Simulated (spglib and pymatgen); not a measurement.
Tb$_{4}$(Al$_{8}$Pd$_{3}$)$_{3}$ structure problem

```cif
data_Al24Pd9Tb4
_chemical_formula_sum 'Tb4 Al24 Pd9'
_space_group_name_H-M_alt 'P-1'
_space_group_IT_number 2
_space_group_name_Hall '-P 1'
_cell_length_a 7.50680
_cell_length_b 7.50681
_cell_length_c 13.11511
_cell_angle_alpha 79.057
_cell_angle_beta 84.557
_cell_angle_gamma 60.148
loop_
_space_group_symop_operation_xyz
  'x, y, z'
  '-x, -y, -z'
loop_
_atom_site_label
_atom_site_type_symbol
_atom_site_symmetry_multiplicity
_atom_site_Wyckoff_symbol
_atom_site_fract_x
_atom_site_fract_y
_atom_site_fract_z
_atom_site_occupancy
Tb1 Tb 2 i 0.16820 0.43800 0.19150 1
Tb2 Tb 2 i 0.49810 0.76830 0.19150 1
Al1 Al 2 i 0.83360 0.48140 0.05470 1
Al2 Al 2 i 0.83310 0.02090 0.43870 1
Al3 Al 2 i 0.16670 0.35370 0.44040 1
Al4 Al 2 i 0.16530 0.61810 0.66970 1
Al5 Al 2 i 0.50750 0.05600 0.33020 1
Al6 Al 2 i 0.15910 0.73120 0.33160 1
Al7 Al 2 i 0.50060 0.14820 0.05470 1
Al8 Al 2 i 0.16660 0.81870 0.04400 1
Al9 Al 2 i 0.49960 0.31340 0.55960 1
Al10 Al 2 i 0.16380 0.10190 0.81620 1
Al11 Al 2 i 0.63120 0.30720 0.18530 1
Al12 Al 2 i 0.04090 0.10300 0.18380 1
Pd1 Pd 2 i 0.49290 0.38700 0.36210 1
Pd2 Pd 2 i 0.17180 0.17180 0.99990 1
Pd3 Pd 2 i 0.16680 0.29470 0.63790 1
Pd4 Pd 2 i 0.17460 0.04640 0.36240 1
Pd5 Pd 1 e 0.50000 0.50000 0.00000 1
```

Question: Which lines does a powder of this crystal give with Cu Kα1 radiation (λ = 1.54056 Å)?

Answer: Simulated powder pattern, Cu Kα1, λ = 1.54056 Å (kinematic, ideal powder, no thermal factors, no anomalous dispersion; the 30 strongest lines at most, above 1 %, up to 2θ = 90°):

| 2θ (°) | d (Å) | I/Imax (%) | hkl |
|---|---|---|---|
| 6.86 | 12.877 | 10 | (001) |
| 13.81 | 6.407 | 8.1 | (110) |
| 15.24 | 5.811 | 11 | (101)+(-1 0 1) |
| 20.68 | 4.292 | 10 | (003) |
| 23.74 | 3.744 | 20 | (1 -1 0) |
| 23.80 | 3.736 | 40 | (210)+(121) |
| 28.68 | 3.110 | 35 | (1 -1 2) |
| 28.74 | 3.104 | 34 | (2 1 -2) |
| 28.75 | 3.102 | 35 | (123) |
| 30.10 | 2.966 | 28 | (-1 1 3) |
| 30.12 | 2.965 | 27 | (1 2 -2) |
| 30.13 | 2.963 | 28 | (213) |
| 34.81 | 2.575 | 32 | (005) |
| 34.94 | 2.566 | 38 | (1 2 -3)+(-1 1 4) |
| 34.96 | 2.564 | 19 | (214) |
| 38.56 | 2.333 | 20 | (1 -1 4) |
| 38.61 | 2.330 | 20 | (2 1 -4) |
| 38.63 | 2.329 | 20 | (125) |
| 41.58 | 2.170 | 100 | (300)+(031) |
| 41.68 | 2.165 | 49 | (331) |
| 42.07 | 2.146 | 15 | (006) |
| 44.54 | 2.033 | 7.9 | (1 -1 5) |
| 44.58 | 2.031 | 7.9 | (2 1 -5) |
| 44.61 | 2.030 | 7.9 | (126) |
| 51.37 | 1.777 | 7.3 | (2 4 -1)+(136) |
| 51.39 | 1.777 | 8.0 | (423)+(236) |
| 55.34 | 1.659 | 11 | (036)+(2 -2 3) |
| 67.78 | 1.381 | 10 | (219)+(-1 1 9) |
| 75.80 | 1.254 | 7.7 | (-3 3 1) |
| 76.00 | 1.251 | 15 | (362)+(631) |

Coordinates from mp-1208456 of the Materials Project (computed, not measured). Analysis: spglib and pymatgen, 0.01 Å.
